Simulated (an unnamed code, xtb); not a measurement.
One start relaxed at several levels (xtb for GFN2-xTB, else the unnamed code in def2-TZVPD; the unnamed code runs restricted): [MgCl2(CH3)]−, start shape: pyramidal, angles summing to 284°.

```xyz
7

Mg    -0.4016     1.1494     0.6441
Cl    -0.8912     1.7992    -1.5582
Cl    -2.3708    -0.1008     0.9101
C      0.7642    -0.4976     0.0751
H      0.7257    -0.6137    -1.0080
H      1.7964    -0.3377     0.3865
H      0.3772    -1.3989     0.5505
```
Charge -1, spin multiplicity 1.

Bonds are judged by distance (1.2 times the sum of covalent radii, 1.32 for bridging hydrogen, 1.5 where pieces are held stiffly; atoms across a flat four-ring of two O, N, S or halogen bridges, and doubly bridged s-block atoms, are not joined).

```
level                                                       first stationary point  lowering from it (kcal/mol)              final structure  point group  Cl–Mg bonds (Å)  C–Mg bonds (Å)   C–H bonds (Å)  lowest mode (cm⁻¹)  rough cost (core-s, shared machine)
-----------  ---------------------------------------------------------------------  ---------------------------  ---------------------------  -----------  ---------------  --------------  --------------  ------------------  -----------------------------------
GFN2-xTB     very flat minimum (lowest mode 6i cm⁻¹; its symmetry is not resolved)                          0.0  same bonds, trigonal planar           C1            2.295           2.125  1.088 to 1.089                  6i                                    -
PBE0-D3(BJ)  very flat minimum (lowest mode 3i cm⁻¹; its symmetry is not resolved)                          0.0  same bonds, trigonal planar           C1            2.303           2.123  1.097 to 1.099                  3i                                  500
```
